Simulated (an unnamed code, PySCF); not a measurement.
Some isomers of C₅H₉O, charge -1, singlet:

A. C[CH-]C(=O)CC
B. [CH2-]C(=O)CCC
C. CC[CH-]C(C)=O
D. CCC[CH-]C=O

Quantity: relative energy (0 K, with B3LYP-D3(BJ) harmonic zero-point energies), kcal/mol. Geometries: B3LYP-D3(BJ)/def2-TZVP minima from the unnamed code, one conformer each, not searched for the lowest. Frequencies are from the unnamed code or PySCF. Valence correlation only, unless marked. Spin-orbit coupling is left out. No relativistic terms. CBS(X,Y): correlation extrapolated as X^-3; Hartree-Fock from the larger set. [CCSD(T)-MP2]/basis is that difference in the basis named. Anions need diffuse functions, which plain sets lack and def2-D sets hold few of. Values are relative to the lowest entry of each level; other isomers of the formula, not listed, may lie lower.

```json
[
 {"": "A", "PBE0-D3(BJ)/def2-TZVPD (unnamed code + dftd3)": "0.7", "CCSD/aug-cc-pVDZ (unnamed code)": "0.7", "CCSD(T)/aug-cc-pVDZ (unnamed code)": "0.7", "RI-MP2/CBS(aug-cc-pVTZ,aug-cc-pVQZ)+[CCSD(T)-MP2]/aug-cc-pVTZ (unnamed code)": "0.6"},
 {"": "B", "PBE0-D3(BJ)/def2-TZVPD (unnamed code + dftd3)": "1.9", "CCSD/aug-cc-pVDZ (unnamed code)": "0.7", "CCSD(T)/aug-cc-pVDZ (unnamed code)": "0.9", "RI-MP2/CBS(aug-cc-pVTZ,aug-cc-pVQZ)+[CCSD(T)-MP2]/aug-cc-pVTZ (unnamed code)": "1.1"},
 {"": "C", "PBE0-D3(BJ)/def2-TZVPD (unnamed code + dftd3)": "0.0", "CCSD/aug-cc-pVDZ (unnamed code)": "0.0", "CCSD(T)/aug-cc-pVDZ (unnamed code)": "0.0", "RI-MP2/CBS(aug-cc-pVTZ,aug-cc-pVQZ)+[CCSD(T)-MP2]/aug-cc-pVTZ (unnamed code)": "0.0"},
 {"": "D", "PBE0-D3(BJ)/def2-TZVPD (unnamed code + dftd3)": "4.2", "CCSD/aug-cc-pVDZ (unnamed code)": "3.7", "CCSD(T)/aug-cc-pVDZ (unnamed code)": "3.8", "RI-MP2/CBS(aug-cc-pVTZ,aug-cc-pVQZ)+[CCSD(T)-MP2]/aug-cc-pVTZ (unnamed code)": "4.1"}
]
```
